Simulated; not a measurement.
**BaScGe (built on the sites of a database entry of BaAlGe): from the cell to its phonons**

Task: relax BaScGe (built on the sites of a database entry of BaAlGe), then find its harmonic phonons.

Main program and level: unnamed code; DFT PBEsol, scalar-relativistic, plane waves, PAW.

This is a report of a sequence of runs, with most program output left out.

The structure was built from a prototype and need not be the compound's stable phase.

### Step 1. The starting structure

The structure is hexagonal, space group P-6m2 (No. 187). Conventional cell: a = 4.603 Å, b = 4.603 Å, c = 5.529 Å, α = 90.00°, β = 90.00°, γ = 120.00°. Ba has 6 Sc at 3.83 Å and 6 Ge at 3.83 Å nearest. Nearest to Sc lie 3 Ge at 2.66 Å and 6 Ba at 3.83 Å. Ge has 3 Sc at 2.66 Å and 6 Ba at 3.83 Å nearest. Farther neighbours are not listed.

### Step 2. Bringing the structure to rest, k-mesh 12×12×8

The cell and atoms are relaxed, since residual forces and stress would shift the frequencies.

input.yaml reads:

```yaml
crystal:
  lattice:
    - [4.60341, 0.0, 0.0]
    - [-2.30171, 3.98667, 0.0]
    - [0.0, 0.0, 5.52899]
  atoms:
    - { symbol: Ba, position: [0.0, 0.0, 0.0] }
    - { symbol: Sc, position: [0.66666667, 0.33333333, 0.5] }
    - { symbol: Ge, position: [0.33333333, 0.66666667, 0.5] }
kpoints:
  mp_grid: { grid: [12, 12, 8] }
hamiltonian:
  xc: pbesol
scf:
  occupations: { method: gaussian, width: 0.1 }
output:
  forces: true
  stress: true
  eigenvalues: true
relax:
  adjacent_minimum: "off"
  f_tol: 0.005
  max_steps: 80
  cell: { stress_tol: 0.05 }
```

Launch:

```bash
$ dft run input.yaml --threads 8 --pin off --max-ram 14336MiB --backend cpu --events-out ev --progress --plain --runs-dir out
```

Elapsed: 6.7 s, on 8 threads of AMD EPYC 9B45 (Zen 5), shared host; peak memory 0.68 GiB; 49 s of CPU time.

The steps of the relaxation:

| step | energy less that of the first step (eV) | largest force component (eV/Å) | pressure (GPa) | volume (Å³) |
| --- | --- | --- | --- | --- |
| 1 | 0.0000 | 0.0000 | -1.58 | 101.47 |
| 2 | -0.1160 | 0.0000 | -1.22 | 97.55 |
| 3 | -0.1811 | 0.0000 | -0.06 | 92.41 |
| 4 | -0.1933 | 0.0000 | -0.08 | 90.54 |
| 5 | -0.1939 | 0.0000 | 0.02 | 90.65 |
| 6* | -0.1934 | 0.0000 | 0.02 | 90.65 |

Relaxation steps marked * repeat the geometry before them on a plane-wave basis chosen anew for their cell, so energy and pressure can jump there.

The run keeps the 12 symmetry operations that it works with, so distortions that break them were not tested.

| cell as run | before | after | change |
| --- | --- | --- | --- |
| a (Å) | 4.603 | 4.660 | +1.2 % |
| b (Å) | 4.603 | 4.660 | +1.2 % |
| c (Å) | 5.529 | 4.820 | -12.8 % |
| volume (Å³/atom) | 33.82 | 30.22 | -10.7 % |

The relaxed structure:

```cif
data_structure
_symmetry_space_group_name_H-M 'P 1'
_symmetry_Int_Tables_number 1
_cell_length_a 4.6600
_cell_length_b 4.6600
_cell_length_c 4.8203
_cell_angle_alpha 90.000
_cell_angle_beta 90.000
_cell_angle_gamma 120.000
_cell_volume 90.65
loop_
_atom_site_label
_atom_site_type_symbol
_atom_site_fract_x
_atom_site_fract_y
_atom_site_fract_z
_atom_site_occupancy
Ba1 Ba 0.00000 0.00000 0.00000 1
Sc2 Sc 0.66667 0.33333 0.50000 1
Ge3 Ge 0.33333 0.66667 0.50000 1
```

This step gave:

```
pressure          : 0.01592 GPa
volume per atom   : 30.22 Å³
gap on the k-mesh : 0 eV
```

In this step the volume went from 33.82 to 30.22 Å³/atom.

### Step 3. Bringing the structure to rest, k-mesh 12×12×10

The relaxation is repeated from its end, on the mesh and smearing that suit the cell and gap now reached.

input.yaml, the sections that differ from step 2:

```yaml
crystal:
  lattice:
    - [4.660007124, 2.9222e-06, 0.0]
    - [-2.3300060927, 4.0356830901, 0.0]
    - [0.0, 0.0, 4.8202661441]
  atoms:
    - { symbol: Ba, position: [0.0, 0.0, 0.0] }
    - { symbol: Sc, position: [0.6666666667, 0.3333333333, 0.5] }
    - { symbol: Ge, position: [0.3333333333, 0.6666666667, 0.5] }
kpoints:
  mp_grid: { grid: [12, 12, 10] }
# hamiltonian, scf, output, relax: as in step 2
```

The job ended after 2.5 s (8 threads; peak memory 0.67 GiB).

Little changed from the start: no atom moved by 0.005 Å and no cell edge by 0.1 %.

This step gave:

| Quantity | Value |
| --- | --- |
| pressure | 0.006127 GPa |

In this step the volume went from 30.22 to 30.22 Å³/atom.

### Step 4. Relaxing to small forces for the phonons

Phonons need a cell at rest on their own settings, so the relaxation is repeated with tight tolerances on forces and stress on the k mesh and occupations of the first response run.

input.yaml, the sections that differ from step 3:

```yaml
scf:
  occupations: { method: methfessel_paxton, width: 0.2 }
relax:
  adjacent_minimum: "off"
  f_tol: 0.001
  max_steps: 60
  cell: { stress_tol: 0.01 }
# crystal, kpoints, hamiltonian, output: as in step 3
```

It took 4.5 s on 8 threads; peak memory 0.66 GiB.

Little changed from the start: no atom moved by 0.005 Å and no cell edge by 0.1 %.

Numbers from this step:

- pressure: 0.003489 GPa
- volume per atom: 30.20 Å³

The forces vanish by symmetry and the pressure is 0.003 GPa, within the tolerances set. The cell now holds 30.20 Å³/atom.

### Step 5. Modes at Γ

The zone centre comes first: it holds the modes that light can see, as far as symmetry allows. No field response is asked, since the mesh shows no gap.

input.yaml, the sections that differ from step 4:

```yaml
crystal:
  lattice:
    - [4.6605159832, 2.9225e-06, 0.0]
    - [-2.3302605226, 4.036123775, 0.0]
    - [0.0, 0.0, 4.8169511291]
  atoms:
    - { symbol: Ba, position: [0.0, 0.0, 0.0] }
    - { symbol: Sc, position: [0.6666666667, 0.3333333333, 0.5] }
    - { symbol: Ge, position: [0.3333333333, 0.6666666667, 0.5] }
output:
  eigenvalues: true
phonons:
  method: dfpt
# kpoints, hamiltonian, scf: as in step 4
# relax: removed
```

Run time: 29 s. Hardware: 8 threads; peak memory 3.2 GiB.

This step gave:

| Item | Value |
| --- | --- |
| sum-rule residual before enforcement | 4.09e-5 eV/Å² |
| point group | -6m2 |
| highest optical mode at the zone centre (no LO-TO term) | 241.4 cm⁻¹ |
| lowest optical zone-centre mode | 75.2 cm⁻¹ |

Patterns of degenerate modes are one choice out of their space. Modes at Γ, with each element's share of the kinetic energy:

| mode | frequency (cm⁻¹) | symmetry | Ba % | Sc % | Ge % |
| --- | --- | --- | --- | --- | --- |
| 1 | 0.0 | acoustic | 54 | 18 | 28 |
| 2 | 0.0 | acoustic | 54 | 18 | 28 |
| 3 | 0.0 | acoustic | 54 | 18 | 28 |
| 4 | 75.2 | A2'' | 18 | 10 | 71 |
| 5 | 106.9 | E' | 46 | 17 | 37 |
| 6 | 106.9 | E' | 46 | 17 | 37 |
| 7 | 153.5 | A2'' | 28 | 72 | 0 |
| 8 | 241.4 | E' | 0 | 65 | 35 |
| 9 | 241.4 | E' | 0 | 65 | 35 |

Displacements in mode 4 (75.2 cm⁻¹), the largest set to 1:
```
Ba1  0.00  0.00 -0.37
Sc2  0.00  0.00 -0.48
Ge3  0.00  0.00  1.00
```

Displacements in mode 6 (106.9 cm⁻¹), the largest set to 1:
```
Ba1  0.00  0.81  0.00
Sc2  0.00 -0.87  0.00
Ge3  0.00 -1.00  0.00
```

Before it was imposed, the acoustic sum rule was missed by 4.1e-5 eV/Å². Small misses are needed for a sound result but don't prove that mesh and cutoff are converged. The lowest optical mode is real, 75.2 cm⁻¹.

### Step 6. The dispersion

Stability and thermal properties need the whole zone. Linear response on a 3×3×2 q mesh gives force constants as far as a supercell of that size would.

Changes to input.yaml since step 5:

```diff
@@ -19 +19,9 @@
   method: dfpt
+  qmesh: [3, 3, 2]
+  temperatures: { t_max: 1000, t_step: 50 }
+  qpath:
+    path:
+      - [[0.0, 0.0, 0.0], [0.5, 0.0, 0.0], [0.33333333, 0.33333333, 0.0], [0.0, 0.0, 0.0], [0.0, 0.0, 0.5], [0.5, 0.0, 0.5], [0.33333333, 0.33333333, 0.5], [0.0, 0.0, 0.5]]
+      - [[0.5, 0.0, 0.5], [0.5, 0.0, 0.0]]
+      - [[0.33333333, 0.33333333, 0.5], [0.33333333, 0.33333333, 0.0]]
+    npoints: 10
```

It took 3.7 min on 8 threads; peak memory 4.4 GiB; 27 min of CPU time.

This step gave:

| Quantity | Value |
| --- | --- |
| sum-rule residual before enforcement | 3.02e-5 eV/Å² |
| lowest frequency on the path | -67.96 cm⁻¹ |
| highest frequency on the path or at a solved wavevector | 247.6 cm⁻¹ |
| lowest mode on the q mesh (acoustic modes at Γ apart) | -65.23 cm⁻¹ |

Frequencies (cm⁻¹) solved at each irreducible wavevector; negative means imaginary. Frequencies by wavevector, by row:

| q in reciprocal lattice units | star | mode 1 | mode 2 | mode 3 | mode 4 | mode 5 | mode 6 | mode 7 | mode 8 | mode 9 |
| --- | --- | --- | --- | --- | --- | --- | --- | --- | --- | --- |
| 0 0 0 | 1 | 0 | 0 | 0 | 75.2 | 106.9 | 106.9 | 153.5 | 241.4 | 241.4 |
| 0 0 -0.5 | 1 | -34.6 | 69.4 | 69.4 | 71.3 | 71.3 | 87 | 94 | 241.9 | 241.9 |
| 0 0.3333 0 | 6 | 52.8 | 54.4 | 79.2 | 81 | 95.8 | 136.8 | 140.1 | 235 | 244.2 |
| 0 0.3333 -0.5 | 6 | -65.2 | 66.5 | 67.9 | 81 | 82.8 | 93.1 | 141.9 | 231.9 | 243.7 |
| 0.3333 0.3333 0 | 2 | 70.9 | 78.3 | 79.8 | 83.6 | 99.5 | 121.2 | 172.7 | 216.3 | 247.6 |
| 0.3333 0.3333 -0.5 | 2 | -64.9 | 59.6 | 66.5 | 84.4 | 87.1 | 110.8 | 172 | 219.2 | 247.2 |

Interpolated from a 3×3×2 q mesh. Phonon branches along the path, in cm⁻¹:

| point | branch 1 | branch 2 | branch 3 | branch 4 | branch 5 | branch 6 | branch 7 | branch 8 | branch 9 |
| --- | --- | --- | --- | --- | --- | --- | --- | --- | --- |
| Γ | 0 | 0 | 0 | 75 | 107 | 107 | 154 | 241 | 241 |
| halfway | 40 | 42 | 73 | 78 | 100 | 121 | 143 | 240 | 244 |
| M | 68 | 68 | 79 | 84 | 90 | 128 | 168 | 224 | 244 |
| halfway | 69 | 73 | 81 | 81 | 95 | 125 | 169 | 220 | 246 |
| K | 71 | 78 | 80 | 84 | 100 | 121 | 173 | 216 | 248 |
| halfway | 48 | 48 | 77 | 79 | 100 | 128 | 140 | 237 | 245 |
| Γ | 0 | 0 | 0 | 75 | 107 | 107 | 154 | 241 | 241 |
| halfway | 36 | 36 | 37 | 72 | 97 | 97 | 125 | 242 | 242 |
| A | -35 | 69 | 69 | 71 | 71 | 87 | 94 | 242 | 242 |
| halfway | -60 | 68 | 68 | 78 | 81 | 91 | 124 | 236 | 243 |
| L | -68 | 65 | 68 | 80 | 89 | 96 | 161 | 226 | 244 |
| halfway | -66 | 66 | 66 | 75 | 93 | 104 | 166 | 223 | 246 |
| H | -65 | 60 | 66 | 84 | 87 | 111 | 172 | 219 | 247 |
| halfway | -62 | 67 | 69 | 70 | 91 | 92 | 132 | 234 | 244 |
| A | -35 | 69 | 69 | 71 | 71 | 87 | 94 | 242 | 242 |
| jump to L | -68 | 65 | 68 | 80 | 89 | 96 | 161 | 226 | 244 |
| halfway | 53 | 67 | 69 | 87 | 89 | 99 | 165 | 225 | 244 |
| M | 68 | 68 | 79 | 84 | 90 | 128 | 168 | 224 | 244 |
| jump to H | -65 | 60 | 66 | 84 | 87 | 111 | 172 | 219 | 247 |
| halfway | 53 | 68 | 70 | 84 | 95 | 107 | 172 | 218 | 247 |
| K | 71 | 78 | 80 | 84 | 100 | 121 | 173 | 216 | 248 |

Tetrahedra on a 15×15×14 mesh, mean over bins of 5 cm-1. Interpolated from a 3×3×2 q mesh. Table of phonon density of states by wavenumber; read off at these points:

| wavenumber (cm⁻¹) | phonon density of states (1/cm⁻¹/cell) |
| --- | --- |
| -68 | 0.00347 |
| -58 | 0.00851 |
| -48 | 0.00709 |
| -32 | 0.00328 |
| -22 | 0.00239 |
| -12 | 0.00224 |
| -2 | 0.00224 |
| 8 | 0.00253 |
| 18 | 0.00492 |
| 32 | 0.0141 |
| 42 | 0.0199 |
| 52 | 0.0280 |
| 62 | 0.0800 |
| 68 | 0.172 |
| 72 | 0.0843 |
| 78 | 0.119 |
| 82 | 0.108 |
| 92 | 0.104 |
| 98 | 0.0884 |
| 108 | 0.0401 |
| 118 | 0.0216 |
| 128 | 0.0253 |
| 138 | 0.0178 |
| 148 | 0.0174 |
| 162 | 0.0283 |
| 172 | 0.00701 |
| 182 | 0 |
| 192 | 0 |
| 202 | 0 |
| 212 | 0 |
| 228 | 0.0472 |
| 238 | 0.0399 |
| 242 | 0.149 |
| 248 | 0.0751 |

The partial phonon density of states has structure finer than the step of the table below, so its rows give means over 10 cm⁻¹, whole bins alone (the curve runs from -75.3 to 265 cm⁻¹). Peaks (cm⁻¹: height): Ba 66.0: 0.0679, 81.0: 0.0904, 93.8: 0.0463; Ge 66.0: 0.0742, 93.8: 0.0333, 164.4: 0.0267, 243.6: 0.0473; Sc -62.4: 0.0157, -41.0: 0.0174, 93.8: 0.0193, 224.4: 0.0391, 243.6: 0.101.

Phonopy on the run's constants, 15x15x11 mesh, Gaussian sigma 2.4 cm-1. Interpolated from a 3×3×2 q mesh. Partial phonon density of states against wavenumber; means over each step; values in 1/cm⁻¹/cell:

| wavenumber (cm⁻¹) | Ba | Ge | Sc |
| --- | --- | --- | --- |
| -70 | 4.8e-4 | 3.8e-5 | 0.00333 |
| -60 | 0.00128 | 1.7e-4 | 0.00936 |
| -50 | 2.8e-4 | 9.7e-5 | 0.00243 |
| -40 | 0.00268 | 1.9e-4 | 0.0115 |
| -30 | 5.3e-4 | 8.4e-5 | 0.00229 |
| -20 | 2.0e-4 | 3.5e-5 | 7.4e-4 |
| -10 | 2.6e-5 | 5.5e-6 | 8.6e-5 |
| 0 | 7.4e-5 | 3.5e-5 | 5.8e-5 |
| 10 | 6.1e-4 | 2.9e-4 | 5.1e-4 |
| 20 | 0.00246 | 0.00109 | 0.00108 |
| 30 | 0.00756 | 0.00246 | 0.00461 |
| 40 | 0.0117 | 0.00384 | 0.00773 |
| 50 | 0.0132 | 0.00631 | 0.00477 |
| 60 | 0.0329 | 0.0255 | 0.00664 |
| 70 | 0.0587 | 0.0560 | 0.00881 |
| 80 | 0.0739 | 0.0240 | 0.00817 |
| 90 | 0.0391 | 0.0262 | 0.0134 |
| 100 | 0.0290 | 0.0246 | 0.0150 |
| 110 | 0.0110 | 0.00953 | 0.0106 |
| 120 | 0.00495 | 0.00554 | 0.0130 |
| 130 | 0.00377 | 0.00667 | 0.0126 |
| 140 | 0.00246 | 0.00773 | 0.00804 |
| 150 | 0.00119 | 0.0103 | 0.00501 |
| 160 | 3.1e-4 | 0.0195 | 0.00337 |
| 170 | 1.2e-4 | 0.0163 | 0.00147 |
| 180 | 1.4e-6 | 3.8e-4 | 1.1e-5 |
| 190 | 0 | 0 | 0 |
| 200 | 0 | 0 | 0 |
| 210 | 1.5e-5 | 2.7e-5 | 6.6e-4 |
| 220 | 4.0e-4 | 0.00282 | 0.0233 |
| 230 | 5.1e-4 | 0.00857 | 0.0315 |
| 240 | 3.9e-4 | 0.0272 | 0.0585 |
| 250 | 2.5e-4 | 0.0143 | 0.0316 |
| 260 | 0 | 6.8e-6 | 1.8e-5 |

Symmetry leaves 6 wavevectors to solve. The lowest mode among them, the acoustic zeros apart, lies at q = (0, 0.333, -0.5) and is imaginary, 65.2i cm⁻¹, so the energy falls along it.

### Step 7. Isotope substitution, element Ba, natural mass 137.327 amu

An isotope changes the mass and not the force constants, so no new electronic calculation is needed; the shifts show which modes move this element.

The same force constants with the mass of Ba changed from 137.327 to 133.905 u (phonopy, no LO-TO term). Both lists are sorted by frequency; levels can cross, so a row need not hold one and the same mode. Modes under 3 cm⁻¹ are left out. Isotope shifts, by row:

| q | rank | natural mass (cm⁻¹) | changed mass (cm⁻¹) |
| --- | --- | --- | --- |
| 0 0 0 | 4 | 75.2 | 75.37 |
| 0 0 0 | 5 | 106.9 | 107.5 |
| 0 0 0 | 6 | 106.9 | 107.5 |
| 0 0 0 | 7 | 153.5 | 154 |
| 0 0 0 | 8 | 241.4 | 241.4 |
| 0 0 0 | 9 | 241.4 | 241.4 |
| 0 0 -0.5 | 1 | -34.57 | -34.57 |
| 0 0 -0.5 | 2 | 69.41 | 70.29 |
| 0 0 -0.5 | 3 | 69.41 | 70.29 |
| 0 0 -0.5 | 4 | 71.28 | 71.28 |
| 0 0 -0.5 | 5 | 71.28 | 71.28 |
| 0 0 -0.5 | 6 | 86.98 | 86.98 |
| 0 0 -0.5 | 7 | 94 | 95.19 |
| 0 0 -0.5 | 8 | 241.9 | 241.9 |
| 0 0 -0.5 | 9 | 241.9 | 241.9 |
| 0 0.3333 0 | 1 | 52.8 | 53.17 |
| 0 0.3333 0 | 2 | 54.44 | 54.72 |
| 0 0.3333 0 | 3 | 79.15 | 79.55 |
| 0 0.3333 0 | 4 | 80.96 | 81.98 |
| 0 0.3333 0 | 5 | 95.8 | 96.32 |
| 0 0.3333 0 | 6 | 136.8 | 137.1 |
| 0 0.3333 0 | 7 | 140.1 | 140.1 |
| 0 0.3333 0 | 8 | 235 | 235 |
| 0 0.3333 0 | 9 | 244.2 | 244.3 |
| 0 0.3333 -0.5 | 1 | -65.23 | -65.3 |
| 0 0.3333 -0.5 | 2 | 66.51 | 66.77 |
| 0 0.3333 -0.5 | 3 | 67.87 | 68.73 |
| 0 0.3333 -0.5 | 4 | 80.95 | 81.89 |
| 0 0.3333 -0.5 | 5 | 82.81 | 82.81 |
| 0 0.3333 -0.5 | 6 | 93.13 | 93.85 |
| 0 0.3333 -0.5 | 7 | 141.9 | 142.1 |
| 0 0.3333 -0.5 | 8 | 231.9 | 232 |
| 0 0.3333 -0.5 | 9 | 243.7 | 243.7 |

A mode of this element alone would shift by +1.27 %. The highest zone-centre frequency without the field goes from 241.4 to 241.4 cm⁻¹ (+0.0 %). The product of the frequency ratios over all optical modes at Γ is 1.017; the product rule, (m/m′)^(3k/2) (M′/M)^(3/2) with k = 1 such atoms and M the mass of the cell, gives 1.018.

### Step 8. Isotope substitution, element Ge, natural mass 72.63 amu

The same for Ge, from 72.63 to 75.92 u.

The same force constants with the mass of Ge changed from 72.630 to 75.921 u (phonopy, no LO-TO term). Both lists are sorted by frequency; levels can cross, so a row need not hold one and the same mode. Modes under 3 cm⁻¹ are left out. Isotope shifts, by row:

| q | rank | natural mass (cm⁻¹) | changed mass (cm⁻¹) |
| --- | --- | --- | --- |
| 0 0 0 | 4 | 75.2 | 74.03 |
| 0 0 0 | 5 | 106.9 | 106 |
| 0 0 0 | 6 | 106.9 | 106 |
| 0 0 0 | 7 | 153.5 | 153.5 |
| 0 0 0 | 8 | 241.4 | 239.6 |
| 0 0 0 | 9 | 241.4 | 239.6 |
| 0 0 -0.5 | 1 | -34.57 | -34.5 |
| 0 0 -0.5 | 2 | 69.41 | 69.41 |
| 0 0 -0.5 | 3 | 69.41 | 69.41 |
| 0 0 -0.5 | 4 | 71.28 | 70.24 |
| 0 0 -0.5 | 5 | 71.28 | 70.24 |
| 0 0 -0.5 | 6 | 86.98 | 85.23 |
| 0 0 -0.5 | 7 | 94 | 94 |
| 0 0 -0.5 | 8 | 241.9 | 240.1 |
| 0 0 -0.5 | 9 | 241.9 | 240.1 |
| 0 0.3333 0 | 1 | 52.8 | 52.48 |
| 0 0.3333 0 | 2 | 54.44 | 53.84 |
| 0 0.3333 0 | 3 | 79.15 | 78.29 |
| 0 0.3333 0 | 4 | 80.96 | 80.96 |
| 0 0.3333 0 | 5 | 95.8 | 94.93 |
| 0 0.3333 0 | 6 | 136.8 | 136.8 |
| 0 0.3333 0 | 7 | 140.1 | 137.8 |
| 0 0.3333 0 | 8 | 235 | 233.6 |
| 0 0.3333 0 | 9 | 244.2 | 242.6 |
| 0 0.3333 -0.5 | 1 | -65.23 | -65.2 |
| 0 0.3333 -0.5 | 2 | 66.51 | 65.5 |
| 0 0.3333 -0.5 | 3 | 67.87 | 67.87 |
| 0 0.3333 -0.5 | 4 | 80.95 | 80.9 |
| 0 0.3333 -0.5 | 5 | 82.81 | 81.55 |
| 0 0.3333 -0.5 | 6 | 93.13 | 92.55 |
| 0 0.3333 -0.5 | 7 | 141.9 | 139.6 |
| 0 0.3333 -0.5 | 8 | 231.9 | 230.8 |
| 0 0.3333 -0.5 | 9 | 243.7 | 242 |

A mode of this element alone would shift by -2.19 %. The highest zone-centre frequency without the field goes from 241.4 to 239.6 cm⁻¹ (-0.8 %). The product of the frequency ratios over all optical modes at Γ is 0.954; the product rule, (m/m′)^(3k/2) (M′/M)^(3/2) with k = 1 such atoms and M the mass of the cell, gives 0.954.

### Step 9. Results

* space group after relaxation (within 0.01 Å): P-6m2
* volume per atom: 30.2 Å³
* electronic character: no gap on this mesh
* highest optical mode at the zone centre (no LO-TO term): 241 cm⁻¹
* lowest optical zone-centre mode: 75.2 cm⁻¹
* lowest mode on the q mesh (acoustic modes at Γ apart): -65.2 cm⁻¹
* highest frequency on the path or at a solved wavevector: 248 cm⁻¹
* imaginary modes on the 3×3×2 q mesh: yes

Modes are clearly imaginary (beyond 10i cm⁻¹) at 3 of the 6 irreducible wavevectors, most at q = (0, 0.333, -0.5) (65.2i cm⁻¹), so this structure is not a minimum of the energy. The optical modes at Γ span 75 to 241 cm⁻¹. The highest mode in this list at Γ, 241.4 cm⁻¹, has its largest share on Sc (65 % of the kinetic energy). With no gap, or one that is small against the smearing, the frequencies hang on the k mesh and the smearing, most of all near Kohn anomalies. The phonon runs are without spin polarisation, although the cell has an odd electron count. Spin-orbit coupling is left out, which can matter for the heavy elements here. A phonon run warned that its eigensolver left some bands unconverged in a pass. The starting cell was built on a prototype and not taken from a measurement, so the phase need not exist. These are harmonic frequencies at zero temperature: anharmonic shifts, linewidths and thermal expansion are left out.

[Logs are printed without paths, hosts, clocks, repeated set-up lines and the standing remarks that a program may print on its own settings, such as how far it seeks lower states.]

[Hosts, paths, dates, database ids (printed as entryN), source tags and the programs' standing remarks are cut or masked in the printed files.]
